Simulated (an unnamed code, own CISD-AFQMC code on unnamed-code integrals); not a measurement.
H2Si, SMILES `[SiH2]` (excited triplet) (charge 0, multiplicity 3). This triplet is an excited state, 0.89 eV above the relaxed singlet at the level composite: frozen-core CCSD(T) with HF/cc-pV5Z and the correlation energy extrapolated as X^-3 from cc-pVQZ and cc-pV5Z, plus full CI minus CCSD(T) in cc-pVDZ // PBE0-D3(BJ)/def2-TZVP (unnamed code).

Z-matrix (Å, degrees):
```
Si
H 1 1.4857
H 1 1.4857 2 118.73
```
Charge 0, spin multiplicity 3.

Frozen-core correlation energies in cc-pVTZ at a geometry from PBE0-D3(BJ)/def2-TZVP, on an HF energy of -290.02367 Ha (<S^2> = 2.01). Wave-function levels are from the unnamed code, the walk from an own CISD-AFQMC code on the unnamed code integrals (time step 0.005/Ha, trial state from CCSD amplitudes, largest double 0.04).

```csv
level,correlation energy (mHa)
MP2,-89.9
CCSD,-112.0
CCSD(T),-115.2
CCSDT(Q),-116.0
```

What correlation energy does phaseless AFQMC give, and where does it lie among these levels?

-116.0 ± 0.1 mHa (one standard error). AFQMC minus each level: MP2 -26.0 mHa, CCSD -4.0 mHa, CCSD(T) -0.8 mHa, CCSDT(Q) +0.1 mHa.
